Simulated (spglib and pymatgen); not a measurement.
Simulated powder pattern, Cu Kα1, λ = 1.54056 Å (kinematic, ideal powder, no thermal factors, no anomalous dispersion; the 14 strongest lines at most, above 1 %, up to 2θ = 90°):

| 2θ (°) | I/Imax (%) |
|---|---|
| 9.61 | 15 |
| 25.26 | 11 |
| 26.64 | 100 |
| 29.11 | 36 |
| 29.83 | 64 |
| 32.77 | 26 |
| 36.08 | 13 |
| 39.90 | 12 |
| 47.01 | 17 |
| 48.12 | 20 |
| 49.53 | 16 |
| 53.00 | 15 |
| 53.94 | 15 |
| 54.88 | 12 |

Q: Pick the candidate that matches the pattern.
A) SbHO3, Fdd2 (No. 43), a = 9.9260 Å, b = 10.6229 Å, c = 10.6054 Å, α = β = γ = 90.00°
B) Cr2WO6, P4₂/mnm (No. 136), a = b = 4.5924 Å, c = 8.8581 Å, α = β = γ = 90.00°
C) Y6WO12, R-3, hexagonal axes (No. 148), a = b = 9.7698 Å, c = 9.3214 Å, α = β = 90.00°, γ = 120.00°
D) Sb2WO6, P2₁ (No. 4), a = 5.5575 Å, b = 4.9745 Å, c = 9.2544 Å, α = γ = 90.00°, β = 96.47°

A: D, Sb2WO6, P2₁ (No. 4), a = 5.5575 Å, b = 4.9745 Å, c = 9.2544 Å, α = γ = 90.00°, β = 96.47°

Other candidates: Y6WO12, DFT-relaxed, Materials Project mp-19005; SbHO3, DFT-relaxed, Materials Project mp-626218; Cr2WO6, DFT-relaxed, Materials Project mp-19894.

Structure: Materials Project mp-28918, relaxed with DFT. Worked out with spglib and pymatgen to 0.01 Å.
